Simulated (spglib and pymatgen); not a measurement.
## NaLaS2: one structure

This cell was written in a non-standard basis with a shifted origin.

```xyz
4
Lattice="4.2170 0.0000 0.0000 -2.1085 -3.6521 0.0000 0.0000 -4.8694 -6.6172" Properties=species:S:1:pos:R:3 pbc="T T T"
La     0.5913    -5.2096    -3.3293
Na     0.5913    -2.7749    -0.0207
S     -1.5172    -3.9923    -1.7617
S     -1.5172    -6.4269    -4.8970
```

Q: Determine the space group and list the independent atoms.

A: Trigonal, point group -3m, Pearson symbol hR4; the primitive cell holds 4 atoms. Sites, in one of the equivalent choices of origin:

Space group R-3m, hexagonal axes (No. 166); a = 4.2170 Å, b = 4.2170 Å, c = 19.8515 Å, α = 90.00°, β = 90.00°, γ = 120.00°

| atom | site | symmetry | x | y | z |
|---|---|---|---|---|---|
| Na | 3b | -3m | 0.0000 | 0.0000 | 0.5000 |
| La | 3a | -3m | 0.0000 | 0.0000 | 0.0000 |
| S | 6c | 3m | 0.0000 | 0.0000 | 0.2544 |

Coordinates from mp-1220714 of the Materials Project (computed, not measured). Worked out with spglib and pymatgen to 0.01 Å.
